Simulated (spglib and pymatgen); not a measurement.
**MnPb$_{2}$WO$_{6}$ in Pna2₁**

Space group Pna2₁ (No. 33); a = 11.848 Å, b = 5.907 Å, c = 8.176 Å, α = β = γ = 90.00°

| atom | site | symmetry | x | y | z |
|---|---|---|---|---|---|
| Mn | 4a | 1 | 0.1177 | 0.2591 | 0.1204 |
| Pb | 4a | 1 | 0.1483 | 0.7926 | 0.3769 |
| Pb | 4a | 1 | 0.3550 | 0.2965 | 0.3654 |
| W | 4a | 1 | 0.1183 | 0.2511 | 0.6181 |
| O | 4a | 1 | 0.2695 | 0.4661 | 0.1240 |
| O | 4a | 1 | 0.2463 | 0.9453 | 0.1125 |
| O | 4a | 1 | 0.0174 | 0.4916 | 0.6127 |
| O | 4a | 1 | 0.1389 | 0.2307 | 0.8566 |
| O | 4a | 1 | 0.1391 | 0.2107 | 0.3814 |
| O | 4a | 1 | 0.0031 | 0.0218 | 0.6225 |

Question: List all atoms of the conventional cell.

Answer: 40 atoms, in fractional coordinates:

```
atom       x       y       z
----  ------  ------  ------
Mn    0.1177  0.2591  0.1204
Mn    0.3823  0.7591  0.6204
Mn    0.6177  0.2409  0.1204
Mn    0.8823  0.7409  0.6204
Pb    0.1483  0.7926  0.3769
Pb    0.3517  0.2926  0.8769
Pb    0.6483  0.7074  0.3769
Pb    0.8517  0.2074  0.8769
Pb    0.1450  0.7965  0.8654
Pb    0.3550  0.2965  0.3654
Pb    0.6450  0.7035  0.8654
Pb    0.8550  0.2035  0.3654
W     0.1183  0.2511  0.6181
W     0.3817  0.7511  0.1181
W     0.6183  0.2489  0.6181
W     0.8817  0.7489  0.1181
O     0.2305  0.9661  0.6240
O     0.2695  0.4661  0.1240
O     0.7305  0.5339  0.6240
O     0.7695  0.0339  0.1240
O     0.2463  0.9453  0.1125
O     0.2537  0.4453  0.6125
O     0.7463  0.5547  0.1125
O     0.7537  0.0547  0.6125
O     0.0174  0.4916  0.6127
O     0.4826  0.9916  0.1127
O     0.5174  0.0084  0.6127
O     0.9826  0.5084  0.1127
O     0.1389  0.2307  0.8566
O     0.3611  0.7307  0.3566
O     0.6389  0.2693  0.8566
O     0.8611  0.7693  0.3566
O     0.1391  0.2107  0.3814
O     0.3609  0.7107  0.8814
O     0.6391  0.2893  0.3814
O     0.8609  0.7893  0.8814
O     0.0031  0.0218  0.6225
O     0.4969  0.5218  0.1225
O     0.5031  0.4782  0.6225
O     0.9969  0.9782  0.1225
```

Coordinates from mp-1195092 of the Materials Project (computed, not measured). By spglib and pymatgen, symprec 0.01 Å.
